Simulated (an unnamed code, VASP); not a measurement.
# Al2O3 in two plane-wave programs, part 2 of 2

One calculation is typed for both programs; each brings its own data sets and cutoff. How far apart do they land?

VASP 6.6.1 and the unnamed code.

So far. Step 2 (VASP: band structure, LDA): The run ends at a pressure of -7.85 GPa, with forces up to 0.035 eV/Å.

### 3. The unnamed code: band structure, LDA

Level of this step: the unnamed code beside VASP: Kohn-Sham DFT, plane waves, LDA (unnamed code).

The unnamed code runs on its default PAW (the set named soft_2) files.

The same cell, functional (in two slightly different forms), mesh and smearing now go to the unnamed code, which takes its cutoff from its data sets.

The input, input.yaml:

```yaml
crystal:
  lattice:
    - [2.3988000139, 1.3849478338, 4.4627087]
    - [-2.3988000139, 1.3849478338, 4.4627087]
    - [0.0, -2.7698956675, 4.4627087]
  atoms:
    - { symbol: Al, position: [0.0, 0.0, 0.0] }
    - { symbol: Al, position: [0.5, 0.5, 0.5] }
    - { symbol: Al, position: [0.6934120127, 0.6934120127, 0.6934120127] }
    - { symbol: Al, position: [0.3065879873, 0.3065879873, 0.3065879873] }
    - { symbol: O, position: [0.3952446328, 0.1088867722, 0.7198465751] }
    - { symbol: O, position: [0.8911132278, 0.2801534249, 0.6047553672] }
    - { symbol: O, position: [0.2801534249, 0.6047553672, 0.8911132278] }
    - { symbol: O, position: [0.7198465751, 0.3952446328, 0.1088867722] }
    - { symbol: O, position: [0.1088867722, 0.7198465751, 0.3952446328] }
    - { symbol: O, position: [0.6047553672, 0.8911132278, 0.2801534249] }
hamiltonian:
  xc: lda
  pseudopotentials: { kind: paw }
kpoints:
  mp_grid: { grid: [4, 4, 4] }
  band_path:
    path:
      - [0.0, 0.0, 0.0]
      - [0.14286, 0.0, 0.0]
      - [0.28571, 0.0, 0.0]
      - [0.5, 0.0, 0.0]
      - [0.5, 0.03298, -0.03298]
      - [0.5, 0.13193, -0.13193]
      - [0.5, 0.19789, -0.19789]
      - [0.73068, 0.5, 0.26932]
      - [0.65379, 0.5, 0.34621]
      - [0.53845, 0.5, 0.46155]
      - [0.5, 0.5, 0.5]
      - [0.35714, 0.35714, 0.35714]
      - [0.14286, 0.14286, 0.14286]
      - [0.0, 0.0, 0.0]
      - [0.10441, 0.0, -0.10441]
      - [0.20882, 0.0, -0.20882]
      - [0.36544, 0.0, -0.36544]
      - [0.61534, 0.38466, 0.0]
      - [0.55767, 0.44233, 0.0]
      - [0.51922, 0.48078, 0.0]
      - [0.5, 0.5, 0.0]
      - [0.55767, 0.55767, 0.09895]
      - [0.59612, 0.59612, 0.16491]
      - [0.63456, 0.63456, 0.23087]
      - [0.59612, 0.59612, 0.30777]
      - [0.53845, 0.53845, 0.42311]
      - [0.5, 0.5, 0.5]
      - [0.57689, 0.10441, 0.10441]
      - [0.65379, 0.20882, 0.20882]
      - [0.76913, 0.36544, 0.36544]
    npoints: 1
scf:
  occupations: { method: gaussian, width: 0.01 }
  n_extra_bands: 11
output:
  forces: true
  stress: true
  eigenvalues: true
```

Command:

```bash
$ dft run input.yaml --threads 4 --pin off --max-ram 9216MiB --backend cpu --events-out ev --progress --plain --runs-dir out
```

Numbers of over 12 decimals in the logs are rounded to 6 here.

The log of the run:

```text
scf.n_extra_bands = 11 over 24 filled bands (N_el = 48.0): the run solves 35 bands
Engine: dft, aarch64-unknown-linux-gnu
Pseudopotentials: kind: paw
Pseudopotential: Al, paw, valence charge 3, recommended cutoff 420 eV (normal), Al.paw
Pseudopotential: O, paw, valence charge 6, recommended cutoff 420 eV (normal), O.paw
Functional definition: SPW92
  exchange = slater_x
  correlation = pw_c
Crystal: 10 atoms, lattice volume = 88.956 Å³
Basis set: ecut = 420 eV, 1725 PW (Γ)
Bands: 35, of which v1, the nominal top of the filled ones, is band 24 counted from 1 (23 counted from 0)
Symmetry: 6 space group operations
Space group: R-3 (ITA 148), of the structure as read, at distance tolerance 4.5e-5 Å
k-points: 14 of 64
Non-local potential: Al, projectors of the file, l = 0: 2, l = 1: 2, l = 2: 1
Non-local potential: O, projectors of the file, l = 0: 2, l = 1: 2, l = 2: 1
PAW form: soft (Blöchl's): semilocal exchange-correlation on the pseudo side does not see the compensation charge
PAW frozen core: Al, regenerated for the run's functional, and the local potential with it (the file was generated under x = pbe(κ = 0.804, μ = 0.219515), c = pbe(β = 0.066725))
PAW frozen core: O, regenerated for the run's functional, and the local potential with it (the file was generated under x = pbe(κ = 0.804, μ = 0.219515), c = pbe(β = 0.066725))
PAW one-centre angular grid: Al, 110 points (default); XC on 64 Gauss nodes
PAW one-centre angular grid: O, 110 points (default); XC on 64 Gauss nodes
Initial density: superposition of atomic densities (neutral atoms: chi_scale 0, normalization atom), corrected by the library's trained network
Initial wavefunctions: pseudopotential atomic-orbital guess
Functional: x = slater, c = lda
SCF iter   1: F=—  HF=-5399.083381 eV  |F-HF|=—  |Δ(HF+E_count)|=         —  Δρ=1.66e-2  dr2=2.14e-1  ethr=1.77e-3  ⟨swp⟩=7.3  Hψ=2605  notcnv=0  defer=8
preconditioner: auto → Resta (q_TF=auto, 2.462 Å⁻¹)  ε∞=3.5  [insulator: Δε(μ)=5.826 eV  Ē_g=17.238 eV  σ=0.010 eV  W_gap=1.00  n_scr=20 (ndim 8)  ℏωp=27.3 eV  f_vac=0.004  D(μ)=0.00/eV (n_scr^D=0)  ε∞_Penn≈3.5]
SCF iter   2: F=—  HF=-5399.018925 eV  |F-HF|=—  |Δ(HF+E_count)|=   6.45e-2  Δρ=3.90e-3  dr2=5.58e-3  ethr=4.45e-4  ⟨swp⟩=2.6  Hψ=964  notcnv=0  defer=68
SCF iter   3: F=—  HF=-5399.017310 eV  |F-HF|=—  |Δ(HF+E_count)|=   1.62e-3  Δρ=1.88e-3  dr2=1.82e-3  ethr=1.16e-5  ⟨swp⟩=2.4  Hψ=661  notcnv=0  defer=68
SCF iter   4: F=—  HF=-5399.016681 eV  |F-HF|=—  |Δ(HF+E_count)|=   6.29e-4  Δρ=1.50e-4  dr2=1.72e-5  ethr=3.80e-6  ⟨swp⟩=3.0  Hψ=792  notcnv=0  defer=68
SCF iter   5: F=—  HF=-5399.016681 eV  |F-HF|=—  |Δ(HF+E_count)|=   7.50e-7  Δρ=2.47e-5  dr2=3.68e-7  ethr=3.59e-8  ⟨swp⟩=2.4  Hψ=745  notcnv=0  defer=68
SCF iter   6: F=-5399.016681 eV  HF=-5399.016681 eV  |F-HF|=5.32e-9  |Δ(HF+E_count)|=   4.29e-8  Δρ=4.29e-6  dr2=1.93e-8  ethr=2.08e-10  ⟨swp⟩=12.2  Hψ=2419  notcnv=0
SCF 1 converged in 6 iterations: F = -5399.016681 eV  dr2 = 1.93e-8
  greatest PAW one-centre occupation: 0.854 electrons in one spin orbital (limit 2), on the O atom at site 7 (counted from 0), in its partial waves of l = 0
NSCF: frozen V_eff on 30 k-points
SCF converged after 6 iterations
Free energy (F): -5399.016681 eV
Harris-Foulkes:  -5399.016681 eV  (|F-HF|=5.32e-9)
Internal energy: -5399.016681 eV  (E = F + TS)
E sigma→0 (E₀):  -5399.016681 eV
Fermi energy:    9.612252 eV
--- Per-component energies (eV) ---
  E_band       = 19.022729
  E_kinetic    = 1176.071593
  E_local      = -2146.726207  (includes V_loc(G=0)·N_el)
  E_nonlocal   = 338.594673
  E_hartree    = 792.101575
  E_xc         = -603.854063
  E_vxc        = -691.693280  (∫ρ·V_xc dr)
  E_paw        = -2660.090120  (= ΣΔE_a)
  E_vpaw       = -241.444478  (= ΣTr[D̂ρ^β])
  E_aug_tail   = 0.015441  (compensation charges beyond the density's cutoff)
  E_ewald      = -2295.933967
  E_core_change = 0.804395  (= ΣΔE_core)
  E_smearing   = -0.000000  (= −TS)
  E_closure    = 0.000000  (closes the sum)
  Σ components = -5399.016681   (vs F -5399.016681, Δ=0.00e0)
--- Forces (eV/Å), atoms counted from 1 ---
  atom   1  Al    -0.00000000     0.00000000     0.00000000
  atom   2  Al     0.00000000     0.00000000    -0.00000000
  atom   3  Al     0.00000000    -0.00000000    -0.00736339
  atom   4  Al    -0.00000000     0.00000000     0.00736339
  atom   5  O      0.03045335     0.00399484    -0.02563540
  atom   6  O      0.01176704     0.02837080     0.02563540
  atom   7  O      0.01868631    -0.02437596     0.02563540
  atom   8  O     -0.01868631     0.02437596    -0.02563540
  atom   9  O     -0.01176704    -0.02837080    -0.02563540
  atom  10  O     -0.03045335    -0.00399484     0.02563540
  max |Σ_I F_I| component: 6.94e-18 eV/Å
--- Stress (GPa, compression-positive) ---
       -3.917174      -0.000000      -0.000000
        0.000000      -3.917174       0.000000
       -0.000000       0.000000      -3.530109
  P = ⅓ Tr σ = -3.7882 GPa (-37.882 kbar)
--- Band table (eV; the first three rows and the last of 14) ---
  k-point 0: bands = [... 20 lower, 5.8520, 6.5703, 6.6114, 6.6114, 12.6017, 15.4520, 17.2639, 18.0992, ... 7 higher]
  k-point 1: bands = [... 20 lower, 5.7364, 6.1407, 6.5130, 6.5645, 13.7869, 16.1614, 16.4565, 17.2067, ... 7 higher]
  k-point 2: bands = [... 20 lower, 5.6322, 5.7333, 6.3984, 6.4039, 15.5584, 15.6945, 15.9779, 16.1413, ... 7 higher]
  k-point 13: bands = [... 20 lower, 5.8182, 5.8182, 6.5640, 6.5640, 14.8063, 14.8085, 17.0003, 17.8738, ... 7 higher]
```

Wall time 1.6 s (4 threads of Arm Neoverse V1, shared host); peak memory 0.37 GiB.

### 4. Comparison

Known differences besides the potentials themselves: the two LDA forms differ slightly; the cutoff is 420 eV in the unnamed code and 440 eV in VASP; VASP's log shows a relativistic correction to its local exchange, the unnamed code's none. Total energies have different zeros and are not compared.

Both answers:

```csv
quantity,unnamed code,VASP,difference
gap over the path points (eV),5.975,5.979,-0.004
```

Levels at points of the path, from each program's valence-band top (eV; 4 filled, then empty):

```csv
k (reciprocal lattice),unnamed code,VASP
0.000 0.000 0.000,-0.78 -0.06 -0.02 -0.02 5.97 8.82 10.64,-0.77 -0.06 -0.02 -0.02 5.98 8.80 10.62
0.143 0.000 0.000,-0.89 -0.28 -0.06 -0.02 6.43 9.12 10.24,-0.89 -0.28 -0.06 -0.02 6.43 9.11 10.22
0.286 0.000 0.000,-0.88 -0.55 -0.14 -0.09 7.43 9.60 9.72,-0.88 -0.55 -0.14 -0.09 7.44 9.59 9.70
0.500 0.000 0.000,-0.99 -0.89 -0.23 -0.22 8.93 9.07 9.35,-1.00 -0.90 -0.23 -0.22 8.93 9.07 9.34
0.500 0.033 -0.033,-0.97 -0.86 -0.23 -0.23 8.92 9.04 9.37,-0.97 -0.86 -0.23 -0.23 8.91 9.04 9.35
0.500 0.132 -0.132,-0.84 -0.73 -0.34 -0.26 8.77 9.04 9.44,-0.84 -0.73 -0.34 -0.26 8.76 9.03 9.43
0.500 0.198 -0.198,-0.88 -0.78 -0.44 -0.29 8.87 9.20 9.53,-0.88 -0.78 -0.44 -0.29 8.86 9.19 9.52
0.731 0.500 0.269,-0.89 -0.82 -0.58 -0.30 9.20 9.24 9.96,-0.89 -0.83 -0.58 -0.30 9.19 9.24 9.95
0.654 0.500 0.346,-1.07 -0.93 -0.53 -0.21 8.89 9.09 10.14,-1.08 -0.93 -0.53 -0.21 8.89 9.08 10.13
0.538 0.500 0.462,-0.85 -0.82 -0.12 -0.07 8.24 8.26 10.38,-0.85 -0.82 -0.12 -0.08 8.24 8.25 10.35
```

At this near-relaxed geometry the largest component of a force difference is 18 meV/Å. Among the levels compared at these points, filled levels agree within 6 meV and empty ones within 27 meV. Not compared: the pressure (VASP's GW data sets at this cutoff don't carry it).

### 5. Further runs

Further runs change the set-up of one program: the unnamed code's method, potentials or start, or VASP's data sets, cutoff or form of LDA. The table gives the unnamed code less VASP for each quantity, since a change that brings one quantity closer may part another.

```csv
run,r.m.s. force difference (meV/Å),gap over the path points (eV)
as above,8.0,-0.0043
cores kept as stored,11,0.0079
The unnamed code's all-electron LAPW method,7.2,-0.0032
The unnamed code's larger PAW set (cutoff 1050 eV),7.5,-8.0e-4
norm-conserving potentials (cutoff 1143 eV),34,0.042
```

Wall times of the further runs, in the table's order: the unnamed code 1.5 s, the unnamed code 26 s, the unnamed code 8.3 s and the unnamed code 5.9 s, on 4 threads of Arm Neoverse V1, shared host.

### 6. Outcome

```json
{"difference in gap over the path points (band structure, LDA)": "-0.0043 eV", "r.m.s. force difference (band structure, LDA)": "8.0 meV/Å"}
```

**Reading.** The r.m.s. force difference is 8.0 meV/Å (band structure, LDA), within the 12 meV/Å picked in this series as the mark of a large difference. Band structure, LDA, cores kept as stored: r.m.s. force difference goes from 8.0 to 11 meV/Å; the difference in gap over the path points goes from -0.0043 to 0.0079 eV. Band structure, LDA, the unnamed code's all-electron LAPW method: the difference in gap over the path points goes from -0.0043 to -0.0032 eV. Band structure, LDA, the unnamed code's larger PAW set (cutoff 1050 eV): the difference in gap over the path points goes from -0.0043 to -8.0e-4 eV. 1 further run of this series is not shown here. How closely two codes agree says nothing of how well the functional describes the real material.

[Lines on the potential files, build, host, timing and source positions are cut from VASP's logs without a mark.]

[Logs are printed without paths, hosts, clocks, repeated set-up lines and the standing remarks that a program may print on its own settings, such as how far it seeks lower states.]

[Hosts, paths, dates, database ids (printed as entryN), source tags and the programs' standing remarks are cut or masked in the printed files.]
